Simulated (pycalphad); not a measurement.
Freezing of Li-Al alloys with rising Al

Source of the numbers: pycalphad with the COST 507 light-alloy database (1999); pressure 1 atm. These are 1990s assessments: newer ones move some temperatures and phases. Phase fractions are per mole of atoms.

Scheil-Gulliver runs (no diffusion in the solid, steps of 4 K) beside full equilibrium.

| alloy | liquidus (°C) | Scheil, half solid (°C) | Scheil, 80 % solid (°C) | Scheil, invariant end (°C) | liquid left at that end | equilibrium solidus (°C) |
|---|---|---|---|---|---|---|
| Li-20.58Al (wt.%) | 299 | at the invariant end | at the invariant end | 175 | 0.83 | 175 |
| Li-47.29Al (wt.%) | 477 | at the invariant end | at the invariant end | 175 | 0.50 | 175 |
| Li-56.44Al (wt.%) | 553 | 338 | at the invariant end | 175 | 0.37 | 175 |
